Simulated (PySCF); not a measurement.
Gas-phase reaction: 2 InCH₃ + 2 CH₃ + 2 NH₃ → 2 In(CH₃)₂NH₂ + H₂

Method: PySCF energies plus ideal-gas RRHO corrections (1 bar). † marks an energy on the PBE0/def2-TZVP geometry and frequencies. Open shells (unrestricted): CH₃ (multiplicity 2); the rest are closed-shell singlets. B3LYP is the form with VWN-RPA correlation. In: scalar-relativistic def2 core potential, no spin-orbit coupling. InCH₃, In(CH₃)₂NH₂: computed as isolated molecules; such fragments, hydroxides, amides, oligomers or adducts are transient or little studied in the gas.

HF/def2-TZVP† gives ΔH°(298 K) = -192 kJ.

Question: What do B3LYP/def2-TZVP†, r2SCAN/def2-TZVP†, PBE0/def2-SVP† give?

Answer: B3LYP/def2-TZVP†: -320 kJ; r2SCAN/def2-TZVP†: -381 kJ; PBE0/def2-SVP†: -373 kJ. For scale, ΔH°(298 K) is -192 kJ at this level, -418 kJ at ωB97M-V/def2-TZVP†, and runs from -531 to -192 kJ over the 16 levels computed.
